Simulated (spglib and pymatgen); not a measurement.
Sm2MgSi2: a form to analyse

Space group P4/mbm (No. 127); a = b = 7.302 Å, c = 4.313 Å, α = β = γ = 90.00°

| atom | site | symmetry | x | y | z |
|---|---|---|---|---|---|
| Sm | 4h | m.2m | 0.1793 | 0.3207 | 0.5000 |
| Mg | 2a | 4/m.. | 0.0000 | 0.0000 | 0.0000 |
| Si | 4g | m.2m | 0.3844 | 0.1156 | 0.0000 |

### Question
List the spots of the zero-order Laue zone for the beam along [001].

### Answer
one of each Friedel pair, out to 0.43 1/Å (kinematic intensities, thin crystal, no double diffraction; above 0.5 % of the strongest):

| hkl | g (1/Å) | d (Å) | I (%) |
|---|---|---|---|
| 110 | 0.194 | 5.163 | 33 |
| 1 -1 0 | 0.194 | 5.163 | 33 |
| 200 | 0.274 | 3.651 | 63 |
| 020 | 0.274 | 3.651 | 63 |
| 210 | 0.306 | 3.265 | 57 |
| 2 -1 0 | 0.306 | 3.265 | 57 |
| 120 | 0.306 | 3.265 | 57 |
| 1 -2 0 | 0.306 | 3.265 | 57 |
| 220 | 0.387 | 2.582 | 65 |
| 2 -2 0 | 0.387 | 2.582 | 65 |
| 310 | 0.433 | 2.309 | 93 |
| 3 -1 0 | 0.433 | 2.309 | 93 |
| 130 | 0.433 | 2.309 | 93 |
| 1 -3 0 | 0.433 | 2.309 | 93 |

The structure is the DFT-relaxed one (GGA, GGA+U or r2SCAN) of Materials Project entry mp-1208848. By spglib and pymatgen, symprec 0.01 Å.
